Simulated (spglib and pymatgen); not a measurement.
LiSc(TlCl3)2 in Fm-3m

Space group Fm-3m (No. 225); a = 10.1502 Å, b = 10.1502 Å, c = 10.1502 Å, α = 90.00°, β = 90.00°, γ = 90.00°

| atom | site | symmetry | x | y | z |
|---|---|---|---|---|---|
| Li | 4b | m-3m | 0.5000 | 0.5000 | 0.5000 |
| Sc | 4a | m-3m | 0.0000 | 0.0000 | 0.0000 |
| Tl | 8c | -43m | 0.2500 | 0.2500 | 0.2500 |
| Cl | 24e | 4m.m | 0.0000 | 0.0000 | 0.2458 |

### Question
How many optical modes are there at Γ, of which symmetry, and which show in IR and Raman spectra?

### Answer
Point group m-3m, 10 atoms in the primitive cell, 30 modes. Γ = A1g + Eg + T1g + 2T2g + 5T1u + T2u. Acoustic: T1u. IR active: 4T1u. Raman active: A1g + Eg + 2T2g. Silent: T1g + T2u. (Labels as in phonopy's character tables, standard setting.)

Coordinates from mp-1205649 of the Materials Project (computed, not measured). Analysis: spglib and pymatgen, 0.01 Å.
